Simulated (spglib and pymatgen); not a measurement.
Simulated powder pattern, Fe Kα, λ = 1.93735 Å (kinematic, ideal powder, no thermal factors, no anomalous dispersion; the 14 strongest lines at most, above 1 %, up to 2θ = 90°):

```json
[
 {"2θ (°)": "22.95", "I/Imax (%)": "23"},
 {"2θ (°)": "23.65", "I/Imax (%)": "32"},
 {"2θ (°)": "24.32", "I/Imax (%)": "49"},
 {"2θ (°)": "27.82", "I/Imax (%)": "21"},
 {"2θ (°)": "30.29", "I/Imax (%)": "63"},
 {"2θ (°)": "33.19", "I/Imax (%)": "100"},
 {"2θ (°)": "34.74", "I/Imax (%)": "36"},
 {"2θ (°)": "36.79", "I/Imax (%)": "50"},
 {"2θ (°)": "36.82", "I/Imax (%)": "46"},
 {"2θ (°)": "41.98", "I/Imax (%)": "33"},
 {"2θ (°)": "44.92", "I/Imax (%)": "46"},
 {"2θ (°)": "53.17", "I/Imax (%)": "25"},
 {"2θ (°)": "54.19", "I/Imax (%)": "22"},
 {"2θ (°)": "58.42", "I/Imax (%)": "28"}
]
```

Question: Which structure gives this pattern?
(A) BP, F-43m (No. 216), a = b = c = 4.5321 Å, α = β = γ = 90.00°
(B) NbP, I4₁md (No. 109), a = b = 3.3498 Å, c = 11.4802 Å, α = β = γ = 90.00°
(C) GdP5, P2₁/m (No. 11), a = 4.9845 Å, b = 9.4560 Å, c = 5.3883 Å, α = γ = 90.00°, β = 102.35°
(D) GdP, Fm-3m (No. 225), a = b = c = 5.7399 Å, α = β = γ = 90.00°

Answer: C, GdP5, P2₁/m (No. 11), a = 4.9845 Å, b = 9.4560 Å, c = 5.3883 Å, α = γ = 90.00°, β = 102.35°

Other candidates: BP, DFT-relaxed, Materials Project mp-1479; NbP, DFT-relaxed, Materials Project mp-9339; GdP, DFT-relaxed, Materials Project mp-510401.

Coordinates from mp-680742 of the Materials Project (computed, not measured). Analysis: spglib and pymatgen, 0.01 Å.
